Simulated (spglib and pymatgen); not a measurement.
Space group P4/nmm, origin choice 1 (No. 129); a = b = 4.256 Å, c = 9.835 Å, α = β = γ = 90.00°

```csv
atom,site,symmetry,x,y,z
Nd,2c,4mm,0.0000,0.5000,0.2559
Si,2b,-4m2,0.5000,0.5000,0.5000
Si,2c,4mm,0.5000,0.0000,0.1306
Pt,2a,-4m2,0.0000,0.0000,0.0000
Pt,2c,4mm,0.5000,0.0000,0.3787
```

**Question.** Generate every atomic position in the conventional cell.

**Answer.** 10 atoms, in fractional coordinates:

```csv
atom,x,y,z
Nd,0.0000,0.5000,0.2559
Nd,0.5000,0.0000,0.7441
Si,0.0000,0.0000,0.5000
Si,0.5000,0.5000,0.5000
Si,0.0000,0.5000,0.8694
Si,0.5000,0.0000,0.1306
Pt,0.0000,0.0000,0.0000
Pt,0.5000,0.5000,0.0000
Pt,0.0000,0.5000,0.6213
Pt,0.5000,0.0000,0.3787
```

The structure is the DFT-relaxed one (GGA, GGA+U or r2SCAN) of Materials Project entry mp-1084815. Worked out with spglib and pymatgen to 0.01 Å.
